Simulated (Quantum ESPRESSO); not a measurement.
SrCa2I6, space group P-31m (No. 162):

```xyz
9
Lattice="7.9606 0.0000 0.0000 -3.9803 6.8941 0.0000 0.0000 0.0000 7.3302" Properties=species:S:1:pos:R:3 pbc="T T T"
Sr     0.0000     0.0000     0.0000
Ca     0.0000     4.5961     3.6651
Ca     3.9803     2.2980     3.6651
I     -2.6008     4.5047     5.4498
I     -1.3795     2.3894     1.8804
I      1.3795     2.3894     5.4498
I      2.6008     4.5047     1.8804
I      5.2016     0.0000     5.4498
I      2.7591     0.0000     1.8804
```
Geometry: a computed entry of the Materials Project; it was not checked against measured cells. It is SrCa2I6 in P-31m; whether this form has been observed was not checked. Stability against distortions was not tested.

| site | Wyckoff letter | site symmetry |
|---|---|---|
| Sr | a | -3m |
| Ca | d | 32 |
| I | k | m |

Cores are frozen. Sr, I had no test against all-electron runs. Spin–orbit coupling is left out, a limit on I.

Where does symmetry force the field gradient to vanish or to be axial, and what does the PAW reconstruction of the field gradient on a scalar-relativistic PBE ground state (a modified build of Quantum ESPRESSO, JTH datasets) give?


| site | by symmetry | Vzz (a.u.) | η_Q |
|---|---|---|---|
| Sr | axial, η = 0 (an axis of order 3 or more) | -0.029 | 0.00 |
| Ca | axial, η = 0 (an axis of order 3 or more) | under 0.02 | – |
| I | η is free | -1.894 | 0.67 |
